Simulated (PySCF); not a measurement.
Gas-phase reaction: 3 CHCl₂ ⇌ CCl₃ + CH₃CCl₃

Method: PySCF energies plus ideal-gas RRHO corrections (1 bar). † marks an energy on the PBE0/def2-TZVP geometry and frequencies; other levels use their own. CCSD(T) freezes the core. 6-31G* has spherical d functions here. Open shells (unrestricted): CHCl₂ (multiplicity 2), CCl₃ (multiplicity 2); the rest are closed-shell singlets. B3LYP is the form with VWN-RPA correlation. CHCl₂: computed as isolated molecules; such fragments, hydroxides, amides, oligomers or adducts are transient or little studied in the gas. CCSD(T) isn't extrapolated to the basis-set limit; its ΔH°(298 K) is -345.1 kJ in def2-SVP and -331.7 kJ in def2-TZVPP. The harmonic model lacks anharmonicity and excited electronic states, which grow with temperature; levels with a mode under 35 cm⁻¹ are left out. Internal rotation in CH₃CCl₃ is treated as a harmonic vibration of one conformer, which makes the entropy rough.

ΔH° and ΔS° at 298 K: B3LYP/6-31G* -301 kJ, -222 J/K; CCSD(T)/def2-TZVPP† -332 kJ, -224 J/K; HF/def2-TZVP† -199 kJ, -224 J/K; PBE0/def2-TZVP -303 kJ, -224 J/K; r2SCAN/def2-TZVP† -296 kJ, -224 J/K.

Problem. With the heat capacities included, give log10 K (1 bar) at 500, 600, 800, 1200, 2500 K from B3LYP/6-31G*, CCSD(T)/def2-TZVPP†, HF/def2-TZVP†, PBE0/def2-TZVP, r2SCAN/def2-TZVP†.

Solution. 
| T (K) | B3LYP/6-31G* | CCSD(T)/def2-TZVPP† | HF/def2-TZVP† | PBE0/def2-TZVP | r2SCAN/def2-TZVP† |
|---|---|---|---|---|---|
| 500 | 19.9 | 22.9 | 9.0 | 19.9 | 19.2 |
| 600 | 14.7 | 17.2 | 5.6 | 14.7 | 14.0 |
| 800 | 8.2 | 10.0 | 1.3 | 8.1 | 7.6 |
| 1200 | 1.7 | 2.9 | -2.9 | 1.6 | 1.3 |
| 2500 | -4.8 | -4.3 | -7.1 | -4.9 | -5.1 |
